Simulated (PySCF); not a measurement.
Gas-phase reaction: 2 Ga(CH3)3.NH3 + 4 C2H6 ⇌ Ga2H6 + 4 C3H8 + 2 CH3NH2

Energies from PySCF, thermal terms from the rigid-rotor harmonic-oscillator model, ideal gas at 1 bar. † marks an energy on the PBE0/def2-TZVP geometry and frequencies; other levels use their own. 6-31G* has spherical d functions here. All species are closed-shell singlets. B3LYP is the form with VWN-RPA correlation. Ga: all electrons, no relativistic terms. Adducts (Ga(CH3)3.NH3) have no counterpoise correction, and HF, PBE, BLYP, B3LYP and PBE0 lack dispersion. Ga2H6: computed as isolated molecules; such fragments, hydroxides, amides, oligomers or adducts are transient or little studied in the gas.

BLYP/def2-TZVP† gives ΔH°(298 K) = 269 kJ.

**Question.** What do HF/6-31G*, r2SCAN/def2-TZVP†, B3LYP/def2-TZVP† give?

**Answer.** HF/6-31G*: 234 kJ; r2SCAN/def2-TZVP†: 293 kJ; B3LYP/def2-TZVP†: 270 kJ. For scale, ΔH°(298 K) is 269 kJ at this level, 297 kJ at ωB97M-V/def2-TZVP†, and runs from 234 to 348 kJ over the 17 levels computed.
